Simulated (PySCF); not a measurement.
AlF, neutral, multiplicity 1. Atoms are numbered in the order given.

```xyz
2

Al     0.0000     0.0000    -0.6813
F      0.0000     0.0000     0.9840
```

Geometry optimised at PBE0-D3(BJ)/def2-TZVPD.

Calculation: PySCF with M06-2X/def2-TZVPD.

The molecule is in vacuum.

### Question
Estimate the frontier levels, gap, dipole moment and polarisability. (An estimate is asked for; the answer gives what the named calculation found.)

### Answer

```json
{
  "highest_occupied_level": "-8.11 eV",
  "lowest_empty_level": "-0.61 eV",
  "orbital_gap": "7.50 eV",
  "dipole_moment": "1.63 D",
  "quadrupole, principal values (traceless, Buckingham form, about the centre of nuclear charge)": "-5.08, 2.54, 2.54 D·Å",
  "mean_static_polarisability": "38.0 bohr³ (5.64 Å³)",
  "polarisability_principal_values": "34.8, 39.6, 39.6 bohr³"
}
```
